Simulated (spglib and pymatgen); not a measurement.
Film: Al2Ru, Fddd, origin choice 1 (No. 70), a = 4.7050 Å, b = 7.9797 Å, c = 8.7830 Å, α = β = γ = 90.00°.

Substrate: GaN, P6₃mc (No. 186), a = b = 3.1889 Å, c = 5.1924 Å, α = β = 90.00°, γ = 120.00°; face (100).

Question: How well do low-index faces of Al2Ru match GaN (100)? Give a small common cell within about 3 % in length and 1 % in angle.

Answer: This is not unique; one that fits is lattice matching after Zur and McGill, cells up to 250 Å², about 3 % in length and 1 % in angle, strain as put on the film; geometry alone, chemistry at the interface ignored.

| film face | film meshes | substrate meshes | area (Å²) | side 1 (Å) | side 2 (Å) | angle (°) | strain 1 (%) | strain 2 (%) |
|---|---|---|---|---|---|---|---|---|
| (100) | 6 | 13 | 215.3 | 6.09 | 35.43 | 85.7 | +2.7 | -0.3 |
| (010) | 9 | 11 | 182.1 | 8.22 | 22.29 | 83.5 | -1.1 | -1.1 |
| (001) | 8 | 9 | 149.0 | 9.57 | 15.58 | 90.0 | +1.7 | -2.4 |
| (110) | none | – | – | – | – | – | – | – |

GaN: The structure is the DFT-relaxed one (GGA, GGA+U or r2SCAN) of Materials Project entry mp-804.

Coordinates from mp-10910 of the Materials Project (computed, not measured). Analysis: spglib and pymatgen, 0.01 Å.
